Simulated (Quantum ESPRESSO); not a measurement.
Electric field gradients in KRb₂InBr₆

```yaml
crystal:
  lattice:
    - [0.00000, 5.74746, 5.74746]
    - [5.74746, 0.00000, 5.74746]
    - [5.74746, 5.74746, 0.00000]
  atoms:
    - { symbol: K, position: [0.50000, 0.50000, 0.50000] }
    - { symbol: Rb, position: [0.75000, 0.75000, 0.75000] }
    - { symbol: Rb, position: [0.25000, 0.25000, 0.25000] }
    - { symbol: In, position: [0.00000, 0.00000, 0.00000] }
    - { symbol: Br, position: [0.76748, 0.23252, 0.23252] }
    - { symbol: Br, position: [0.23252, 0.76748, 0.76748] }
    - { symbol: Br, position: [0.23252, 0.76748, 0.23252] }
    - { symbol: Br, position: [0.76748, 0.23252, 0.76748] }
    - { symbol: Br, position: [0.23252, 0.23252, 0.76748] }
    - { symbol: Br, position: [0.76748, 0.76748, 0.23252] }
```
The geometry is a computed Materials Project entry, not a measured one. It is KRb2InBr6 in Fm-3m; whether this form has been observed was not checked. Stability against distortions was not tested.

Principal values are ordered |Vxx| ≤ |Vyy| ≤ |Vzz|, η = (Vxx − Vyy)/Vzz, and C_Q = eQVzz/h is given by its size. Cores are frozen. Against all-electron runs on small test molecules, this scheme's |Vzz| missed by −5 % on Br. Static lattice: thermal averaging is not included.

Quadrupole moments taken as inputs (sizes, barn, from the tables of PySCF and pymatgen): ³⁹K 0.0585, ⁸⁵Rb 0.276, ¹¹⁵In 0.77, ⁷⁹Br 0.313.

Q: What do the calculations give at each independent site (field gradients by a PBE PAW density (pw.x of a modified build of Quantum ESPRESSO, JTH datasets) with the all-electron reconstruction of Petrilli and co-workers, 20 Ha, k-mesh 4×4×4 through Γ)?

A: 
```json
[
 {"site": "K (atom 1)", "site symmetry": "m-3m", "Vzz (a.u.)": "0", "η_Q": "–", "∣C_Q∣ (MHz)": "0 (³⁹K)"},
 {"site": "Rb (atoms 2, 3)", "site symmetry": "-43m", "Vzz (a.u.)": "0", "η_Q": "–", "∣C_Q∣ (MHz)": "0 (⁸⁵Rb)"},
 {"site": "In (atom 4)", "site symmetry": "m-3m", "Vzz (a.u.)": "0", "η_Q": "–", "∣C_Q∣ (MHz)": "0 (¹¹⁵In)"},
 {"site": "Br (atoms 5, 6, 7, 8, 9, 10)", "site symmetry": "4mm", "Vzz (a.u.)": "2.444", "η_Q": "0.00", "∣C_Q∣ (MHz)": "180 (⁷⁹Br)"}
]
```
